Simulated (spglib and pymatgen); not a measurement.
```cif
data_F16Fe4K4
_chemical_formula_sum 'K4 Fe4 F16'
_space_group_name_H-M_alt 'Cmcm'
_space_group_IT_number 63
_space_group_name_Hall '-C 2c 2'
_cell_length_a 3.94862
_cell_length_b 12.02158
_cell_length_c 7.65147
_cell_angle_alpha 90.000
_cell_angle_beta 90.000
_cell_angle_gamma 90.000
loop_
_atom_site_label
_atom_site_type_symbol
_atom_site_symmetry_multiplicity
_atom_site_Wyckoff_symbol
_atom_site_fract_x
_atom_site_fract_y
_atom_site_fract_z
_atom_site_occupancy
K1 K 4 c 0.00000 0.27080 0.25000 1
Fe1 Fe 4 a 0.00000 0.00000 0.00000 1
F1 F 8 f 0.00000 0.15262 0.55309 1
F2 F 4 b 0.00000 0.50000 0.00000 1
F3 F 4 c 0.00000 0.04119 0.25000 1
```

Question: With the formal charges K +1, Fe +3, F -1, give the electrostatic site potentials and the Ewald energy per formula unit.

Answer: Ewald energy -75.94 eV per KFeF4 (-7327 kJ/mol). Potentials: K (4c) -10.66 V, Fe (4a) -29.91 V, F (8f) 11.50 V, F (4b) 14.16 V, F (4c) 14.33 V (zero of potential: the cell average). This is the point-charge term alone, without repulsion, polarisation or covalency.

Coordinates from mp-558155 of the Materials Project (computed, not measured). Worked out with spglib and pymatgen to 0.01 Å.
